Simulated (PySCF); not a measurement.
SbH2F, SMILES [F][SbH2].

The structure is a stationary point at PBE0-D3(BJ)/def2-TZVP. The def2 effective core potentials stand for the cores of Sb; spin–orbit coupling is left out.

Method: CAM-B3LYP/def2-TZVPD (PySCF).

Symmetry labels are those of the subgroup Cs that the program uses (full group Cs).

Q: List the valence orbital energies around the gap with their symmetry. (An estimate is asked for; the answer gives what the named calculation found.)

A: 
| orbital | symmetry | energy (eV) |
|---|---|---|
| HOMO−7 | A' | -38.03 |
| HOMO−6 | A' | -32.84 |
| HOMO−5 | A' | -18.20 |
| HOMO−4 | A' | -13.39 |
| HOMO−3 | A" | -13.10 |
| HOMO−2 | A' | -12.81 |
| HOMO−1 | A" | -10.91 |
| HOMO | A' | -9.20 |
| LUMO | A' | -0.76 |
| LUMO+1 | A" | 0.47 |
| LUMO+2 | A' | 0.58 |
| LUMO+3 | A' | 2.37 |
